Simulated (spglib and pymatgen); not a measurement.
```
CELL_PARAMETERS angstrom
      9.38707     0.00000     0.00000
      0.00000     2.83802     0.00000
      0.00000     0.00000     4.38600
ATOMIC_POSITIONS crystal
  Al 0.35663 0.25000 0.45058
  Al 0.64337 0.75000 0.54942
  Al 0.14337 0.75000 0.95058
  Al 0.85663 0.25000 0.04942
  H  0.59086 0.25000 0.08938
  H  0.40914 0.75000 0.91062
  H  0.90914 0.75000 0.58938
  H  0.09086 0.25000 0.41062
  O  0.69773 0.25000 0.79504
  O  0.30227 0.75000 0.20496
  O  0.80227 0.75000 0.29504
  O  0.19773 0.25000 0.70496
  O  0.55466 0.25000 0.30417
  O  0.44534 0.75000 0.69583
  O  0.94534 0.75000 0.80417
  O  0.05466 0.25000 0.19583
```

Problem. Give the reciprocal lattice vectors (with 2π) and the volume of the Brillouin zone.

Solution. rows in 1/Å:
```
0.6693  0.0000  0.0000
0.0000  2.2139  0.0000
0.0000  0.0000  1.4326
```

Zone volume 2.123 Å⁻³.

Problem. How many irreducible k-points remain of a Γ-centred 3×8×5 mesh, with time reversal?

Solution. 30 of 120.

Structure: Materials Project mp-625152, relaxed with DFT. By spglib and pymatgen, symprec 0.01 Å.
